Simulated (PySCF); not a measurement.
Isomers of C3H4O. Gas-phase values, no solvent. One relaxed conformer stands for each flexible species; it need not be the lowest. Strings in code marks are SMILES.

Quantity: electronic energy of isomers of C3H4O relative to `C=CC=O` (C–C–C–O torsion 180°), in kJ/mol.

A: `OC1=CC1` (H–O–C–C torsion 180°)
B: `C1[C@@H]2O[C@H]12`
C: `C#CCO`
D: `C#COC`
E: `C=C=CO`
F: `CC1=CO1`

Task: Put the candidates in order of electronic energy of isomers of C3H4O relative to `C=CC=O` (C–C–C–O torsion 180°), lowest first, for B3LYP-D3(BJ)/def2-TZVP (PySCF).

Result: E (112.5 kJ/mol), C (132.3 kJ/mol), D (182.9 kJ/mol), A (191.1 kJ/mol), B (257.3 kJ/mol), F (293.4 kJ/mol)
